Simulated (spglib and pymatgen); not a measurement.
Space group P4/nmm, origin choice 1 (No. 129); a = 3.7353 Å, b = 3.7353 Å, c = 8.2580 Å, α = 90.00°, β = 90.00°, γ = 90.00°

| atom | site | symmetry | x | y | z |
|---|---|---|---|---|---|
| Nb | 2c | 4mm | 0.5000 | 0.0000 | 0.2451 |
| Ge | 2a | -4m2 | 0.0000 | 0.0000 | 0.0000 |
| Sb | 2c | 4mm | 0.0000 | 0.5000 | 0.3864 |

Problem. List all atoms of the conventional cell.

Solution. 6 atoms, in fractional coordinates:

```csv
atom,x,y,z
Nb,0.0000,0.5000,0.7549
Nb,0.5000,0.0000,0.2451
Ge,0.0000,0.0000,0.0000
Ge,0.5000,0.5000,0.0000
Sb,0.0000,0.5000,0.3864
Sb,0.5000,0.0000,0.6136
```

The structure is the DFT-relaxed one (GGA, GGA+U or r2SCAN) of Materials Project entry mp-1018811. (spglib and pymatgen; tolerance 0.01 Å.)
